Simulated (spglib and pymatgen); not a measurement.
**K2RuO4 in Pnma**

Space group Pnma (No. 62); a = 7.8282 Å, b = 6.1544 Å, c = 10.5099 Å, α = 90.00°, β = 90.00°, γ = 90.00°

```
atom  site  symmetry       x       y       z
----  ----  --------  ------  ------  ------
K       4c       .m.  0.4920  0.2500  0.2896
K       4c       .m.  0.1620  0.7500  0.4309
Ru      4c       .m.  0.2103  0.7500  0.0863
O       8d         1  0.2298  0.0166  0.6751
O       4c       .m.  0.0100  0.2500  0.9469
O       4c       .m.  0.1647  0.2500  0.4439
```

Task: Generate every atomic position in the conventional cell.

Result: 28 atoms, in fractional coordinates:

```csv
atom,x,y,z
K,0.0080,0.7500,0.7896
K,0.4920,0.2500,0.2896
K,0.5080,0.7500,0.7104
K,0.9920,0.2500,0.2104
K,0.1620,0.7500,0.4309
K,0.3380,0.2500,0.9309
K,0.6620,0.7500,0.0691
K,0.8380,0.2500,0.5691
Ru,0.2103,0.7500,0.0863
Ru,0.2897,0.2500,0.5863
Ru,0.7103,0.7500,0.4137
Ru,0.7897,0.2500,0.9137
O,0.2298,0.0166,0.6751
O,0.2298,0.4834,0.6751
O,0.2702,0.5166,0.1751
O,0.2702,0.9834,0.1751
O,0.7298,0.0166,0.8249
O,0.7298,0.4834,0.8249
O,0.7702,0.5166,0.3249
O,0.7702,0.9834,0.3249
O,0.0100,0.2500,0.9469
O,0.4900,0.7500,0.4469
O,0.5100,0.2500,0.5531
O,0.9900,0.7500,0.0531
O,0.1647,0.2500,0.4439
O,0.3353,0.7500,0.9439
O,0.6647,0.2500,0.0561
O,0.8353,0.7500,0.5561
```

Structure: Materials Project mp-17789, relaxed with DFT. By spglib and pymatgen, symprec 0.01 Å.
